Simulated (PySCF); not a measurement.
Gas-phase reaction: 5 SO2 → S2O + 3 SO3

Method: PySCF energies plus ideal-gas RRHO corrections (1 bar). 'Table' is the NASA 1993 thermochemical table (part measured, part estimated). After a fit of one offset per element over all species, the range-separated, M06-2X, PBE0/def2-QZVP and CCSD(T)/def2-TZVPP enthalpies, where run, lie to one side of the table for S2O (+20 kJ/mol): a fault of the table's entry, another state or a shared error of the levels is possible; this was not checked at source. † marks an energy on the PBE0/def2-TZVP geometry and frequencies; other levels use their own. MP2 freezes the core. 6-31G* has spherical d functions here. All species are closed-shell singlets. B3LYP is the form with VWN-RPA correlation. For this reaction the table lies outside the span of B3LYP, CCSD(T), M06-2X, MP2, PBE0, r2SCAN, ωB97M-V, ωB97X-V in their largest bases here; which side is off was not settled. MP2 isn't extrapolated to the basis-set limit; its ΔH°(298 K) is 317.2 kJ in def2-SVP and 224.0 kJ in def2-TZVPP. The harmonic model lacks anharmonicity and excited electronic states, which grow with temperature; levels with a mode under 35 cm⁻¹ are left out. The table's entry may be an old estimate for S2O (not checked at source).

| level | ΔH°(298 K), kJ | minus table | ΔG°(1600 K), kJ |
|---|---|---|---|
| table | 240.4 | - | 557.5 |
| B3LYP/6-31G* | 285.8 | 45.4 | 595.0 |
| B3LYP/def2-TZVP† | 234.6 | -5.8 | 551.4 |
| HF/6-31G* | 260.3 | 19.9 | 579.7 |
| HF/def2-TZVP† | 193.1 | -47.3 | 509.8 |
| MP2/def2-SVP† | 317.2 | 76.8 | 634.0 |
| MP2/def2-TZVPP† | 224.0 | -16.4 | 540.8 |
| PBE0/def2-QZVP† | 184.5 | -55.9 | 501.3 |
| PBE0/def2-SVP† | 214.3 | -26.1 | 531.1 |
| r2SCAN/def2-TZVP† | 154.8 | -85.6 | 471.5 |
| ωB97M-V/def2-TZVP† | 235.2 | -5.2 | 552.0 |
| ωB97X-V/def2-TZVP† | 206.9 | -33.5 | 523.7 |
